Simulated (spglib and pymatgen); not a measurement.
```
NaNiO2
1.0
    2.85550     0.00000     0.00000
    0.00000    10.65425     0.00000
   -1.42117     0.00000     2.69736
Na Ni O
2 2 4
Direct
  0.69185   0.25000   0.36720
  0.30815   0.75000   0.63280
  0.00000   0.50000   0.00000
  0.00000   0.00000   0.00000
  0.36210   0.40197   0.72196
  0.63790   0.59803   0.27804
  0.63790   0.90197   0.27804
  0.36210   0.09803   0.72196
```

### Question
What is the symmetry of this crystal? Give space group, standard cell and sites.

### Answer
Monoclinic, point group 2/m, Pearson symbol mP8; the primitive cell holds 8 atoms. Sites, in one of the equivalent choices of origin:

Space group P2₁/m (No. 11); a = 2.8555 Å, b = 10.6542 Å, c = 3.0488 Å, α = 90.00°, β = 117.78°, γ = 90.00°

```json
[
 {"atom": "Na", "site": "2e", "symmetry": "m", "x": "0.6918", "y": "0.2500", "z": "0.3672"},
 {"atom": "Ni", "site": "2a", "symmetry": "-1", "x": "0.0000", "y": "0.0000", "z": "0.0000"},
 {"atom": "O", "site": "4f", "symmetry": "1", "x": "0.3621", "y": "0.0980", "z": "0.7220"}
]
```

The structure is the DFT-relaxed one (GGA, GGA+U or r2SCAN) of Materials Project entry mp-1274483. By spglib and pymatgen, symprec 0.01 Å.
